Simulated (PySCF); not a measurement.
Gas-phase reaction: 3 BOF + 2 B₃O₃H₃ ⇌ 3 BF(OH)₂ + 3 B₂O

Energies from PySCF, thermal terms from the rigid-rotor harmonic-oscillator model, ideal gas at 1 bar. S°(298 K) at PBE0/def2-TZVP differs from the NASA 1993 table for B₂O (+19 J/mol/K); whether the harmonic model or the table's entry is off was not settled. † marks an energy on the PBE0/def2-TZVP geometry and frequencies; other levels use their own. 6-31G* has spherical d functions here. All species are closed-shell singlets. B3LYP is the form with VWN-RPA correlation. BF(OH)₂: computed as isolated molecules; such fragments, hydroxides, amides, oligomers or adducts are transient or little studied in the gas. The harmonic model lacks anharmonicity and excited electronic states, which grow with temperature; levels with a mode under 35 cm⁻¹ are left out. Strong static correlation: B₂O. Internal rotation in BF(OH)₂ is treated as a harmonic vibration of one conformer, which makes the entropy rough. Soft modes under 120 cm⁻¹ make the harmonic entropy rough for B₂O.

ΔH° and ΔS° at 298 K: B3LYP/6-31G* 1672 kJ, 282 J/K; B3LYP/def2-TZVP† 1519 kJ, 320 J/K; BLYP/def2-TZVP† 1520 kJ, 320 J/K.

Question: With the heat capacities included, give log10 K (1 bar) at 800, 1000, 1200, 1400, 2000 K from B3LYP/6-31G*, B3LYP/def2-TZVP†, BLYP/def2-TZVP†.

Answer: 
| T (K) | B3LYP/6-31G* | B3LYP/def2-TZVP† | BLYP/def2-TZVP† |
|---|---|---|---|
| 800 | -93.9 | -81.8 | -81.9 |
| 1000 | -71.9 | -61.9 | -61.9 |
| 1200 | -57.3 | -48.6 | -48.6 |
| 1400 | -46.9 | -39.1 | -39.1 |
| 2000 | -28.2 | -22.1 | -22.1 |
